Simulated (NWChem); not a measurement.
System meant: C3H7O2, doublet; SMILES O(CC[O])C

Here is an NWChem input.

```
start job
memory heap 200 mb stack 900 mb global 1100 mb
geometry units angstroms noautoz
  C      0.573183     1.936249     0.173752
  O     -0.517300     1.212102    -0.308682
  C     -0.673207    -0.055514     0.253842
  C      0.247873    -1.102546    -0.384328
  O      0.133762    -2.338920     0.135211
  H      0.515427     2.085679     1.269909
  H      1.546571     1.456615    -0.050850
  H      0.562941     2.921142    -0.313644
  H     -1.717246    -0.359963     0.079985
  H     -0.506995    -0.049065     1.349470
  H      0.159203    -1.084653    -1.494781
  H      1.314410    -0.817823    -0.199103
end
basis spherical
  C library def2-svp
  O library def2-svp
  H library def2-svp
end
dft
  odft
  mult 2
  xc b3lyp
  iterations 4
  mulliken
end
task dft energy
```

End of the output:

```
     --------------------------
     Expectation value of S2:
     --------------------------
      <S2> =      0.7529 (Exact =     0.7500)

 center of mass
 --------------
 x =  -0.04807824 y =  -0.10444841 z =  -0.01791369

 moments of inertia (a.u.)
 ------------------
         707.099917592105          -0.000000000000           0.000000000000
          -0.000000000000         118.348227069061           0.000000000000
           0.000000000000           0.000000000000         750.162300503679

     Multipole analysis of the density
     ---------------------------------

     L   x y z        total         alpha         beta         nuclear
     -   - - -        -----         -----         ----         -------
     0   0 0 0     -0.000000    -21.000000    -20.000000     41.000000

     1   1 0 0      0.384163     -0.003406      0.387569      0.000000
     1   0 1 0      0.735092      2.203973     -1.468880     -0.000000
     1   0 0 1      0.143746     -0.022883      0.166630     -0.000000

     2   2 0 0    -21.783980    -39.145891    -37.248821     54.610732
     2   1 1 0      1.684629     -2.501151     -3.754000      7.939780
     2   1 0 1     -0.405692      0.572855      0.569441     -1.547987
     2   0 2 0    -26.886017   -204.494707   -187.798779    365.407469
     2   0 1 1      1.507742     -1.720856     -2.815330      6.043927
     2   0 0 2    -23.253204    -26.383906    -25.918465     29.049167

 ------------------------------------------------------------------------
 dft energy failed                                                                                  0
 ------------------------------------------------------------------------
 ------------------------------------------------------------------------
  current input line :
    29: task dft energy
 ------------------------------------------------------------------------
 ------------------------------------------------------------------------
 This type of error is most commonly associated with calculations not reaching convergence criteria
 ------------------------------------------------------------------------
 For more information see the NWChem manual at https://nwchemgit.github.io

0:dft energy failed:Received an Error in Communication
```

### Question
Find the fault in this run and fix the input.

### Answer
Convergence was not reached. Cause: the SCF was allowed too few iterations. This input runs:
```
start job
memory heap 200 mb stack 900 mb global 1100 mb
geometry units angstroms noautoz
  C      0.573183     1.936249     0.173752
  O     -0.517300     1.212102    -0.308682
  C     -0.673207    -0.055514     0.253842
  C      0.247873    -1.102546    -0.384328
  O      0.133762    -2.338920     0.135211
  H      0.515427     2.085679     1.269909
  H      1.546571     1.456615    -0.050850
  H      0.562941     2.921142    -0.313644
  H     -1.717246    -0.359963     0.079985
  H     -0.506995    -0.049065     1.349470
  H      0.159203    -1.084653    -1.494781
  H      1.314410    -0.817823    -0.199103
end
basis spherical
  * library def2-svp
end
dft
  odft
  mult 2
  xc b3lyp
  iterations 150
  mulliken
end
task dft energy
```
It converges to -268.67996 Ha (B3LYP/def2-SVP, spin-unrestricted).
